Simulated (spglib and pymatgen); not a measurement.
KLi6IrO6 structure problem

This cell was written in a non-standard basis with a shifted origin.

```
CELL_PARAMETERS angstrom
      5.08965    -1.56661     0.56500
      0.22952     5.02225     1.84455
     -7.66310    -5.98074     1.69019
ATOMIC_POSITIONS crystal
  Ir 0.81978 0.18957 0.24366
  K  0.81978 0.18957 0.74366
  Li 0.48161 0.52774 0.24366
  Li 0.48161 0.18957 0.90550
  Li 0.81978 0.52774 0.58183
  Li 0.81978 0.85141 0.90550
  Li 0.15794 0.85141 0.24366
  Li 0.15794 0.18957 0.58183
  O  0.01705 0.38684 0.16664
  O  0.62251 0.64099 0.96937
  O  0.36836 0.38684 0.51795
  O  0.01705 0.73815 0.51795
  O  0.27120 0.99230 0.96937
  O  0.62251 0.99230 0.32068
```

**Question.** Reduce this cell to its standard setting and name the space group.

**Answer.** Trigonal, point group -3m, Pearson symbol hR14; the primitive cell holds 14 atoms. Sites, in one of the equivalent choices of origin:

Space group R-3m, hexagonal axes (No. 166); a = b = 8.287 Å, c = 7.217 Å, α = β = 90.00°, γ = 120.00°

```csv
atom,site,symmetry,x,y,z
K,3b,-3m,0.0000,0.0000,0.5000
Li,18f,.2,0.0000,0.3382,0.0000
Ir,3a,-3m,0.0000,0.0000,0.0000
O,18h,.m,0.1171,0.2342,0.1572
```

Structure: Materials Project mp-14466, relaxed with DFT. (spglib and pymatgen; tolerance 0.01 Å.)
